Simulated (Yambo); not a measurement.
Yambo run on SrGaSnH (space group P3m1, No. 156). The wavefunctions are PBE (stringent potentials; pw.x of Quantum ESPRESSO, ONCV potentials, no spin-orbit coupling) ones on a 3×3×2 mesh (27 occupied bands); a = b = 4.428 Å, c = 5.001 Å, α = β = 90.00°, γ = 120.00°.

Yambo input:

```
rim_cut
gw0
dyson
el_el_corr
HF_and_locXC
ppa
em1d
RandQpts= 1000000
RandGvec= 1 Ry
EXXRLvcs= 114 Ry
VXCRLvcs= 456 Ry
Chimod= "HARTREE"
% BndsRnXp
 9 | 400 |
%
NGsBlkXp= 15 Ry
% LongDrXp
 1.0 | 1.0 | 1.0 |
%
PPAPntXp= 27.2114 eV
% GbndRnge
 1 | 213 |
%
GTermKind= "BG"
DysSolver= "n"
ExtendOut
% QPkrange
 2 | 2 | 27 | 28 |
 5 | 5 | 28 | 28 |
%
```

k points by index: 2 = A, 5 = K.

Table of the .qp output:

```
#    K-point    Band    Eo [eV]    E [eV]    E-Eo [eV]    Vxc [eV]    Vnlxc [eV]    Sc|Eo [eV]    Sc|E [eV]    dSc/dw|Eo [eV]    Re(Z)    Im(Z)
#
    2    27    0.000000    -0.529105    -0.529105    -12.17009    -13.28349    0.448129    0.584291    -7.001857    0.795344    -0.001390
    2    28    0.632460    0.661545    0.029085    -13.24686    -8.963280    -4.246854    -4.254500    -7.126740    0.792452    -0.001399
    5    28    0.568101    0.376877    -0.191224    -10.16832    -6.654247    -3.753623    -3.705296    -6.880618    0.798172    -0.001424
```
(The two width columns are left out.) Convergence of these settings isn't established.

Geometry relaxed with PBEsol.
